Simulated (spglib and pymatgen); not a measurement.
Space group Cmce (No. 64); a = 5.9109 Å, b = 11.6685 Å, c = 13.0576 Å, α = β = γ = 90.00°

```tsv
atom	site	symmetry	x	y	z
Ba	8f	m..	0.0000	0.3587	0.0783
Ba	8f	m..	0.0000	0.0561	0.1452
V	8f	m..	0.0000	0.2438	0.3322
N	8e	.2.	0.2500	0.2746	0.2500
N	8f	m..	0.0000	0.0953	0.3661
N	8f	m..	0.0000	0.3329	0.4423
```

Question: List the spots of the zero-order Laue zone for the beam along [111].

Answer: one of each Friedel pair, out to 0.67 1/Å (kinematic intensities, thin crystal, no double diffraction; above 0.5 % of the strongest):

| hkl | g (1/Å) | d (Å) | I (%) |
|---|---|---|---|
| 1 1 -2 | 0.244 | 4.102 | 8.0 |
| 1 -3 2 | 0.344 | 2.909 | 100 |
| 2 0 -2 | 0.371 | 2.692 | 5.7 |
| 2 -2 0 | 0.379 | 2.636 | 1.6 |
| 1 3 -4 | 0.434 | 2.303 | 5.0 |
| 0 4 -4 | 0.460 | 2.175 | 2.3 |
| 2 2 -4 | 0.488 | 2.051 | 1.2 |
| 2 -4 2 | 0.505 | 1.979 | 11 |
| 3 -1 -2 | 0.537 | 1.862 | 1.7 |
| 1 -5 4 | 0.553 | 1.808 | 10 |
| 3 1 -4 | 0.599 | 1.669 | 11 |
| 1 5 -6 | 0.651 | 1.537 | 7.3 |
| 2 4 -6 | 0.666 | 1.502 | 37 |

Structure: Materials Project mp-17696, relaxed with DFT. Worked out with spglib and pymatgen to 0.01 Å.
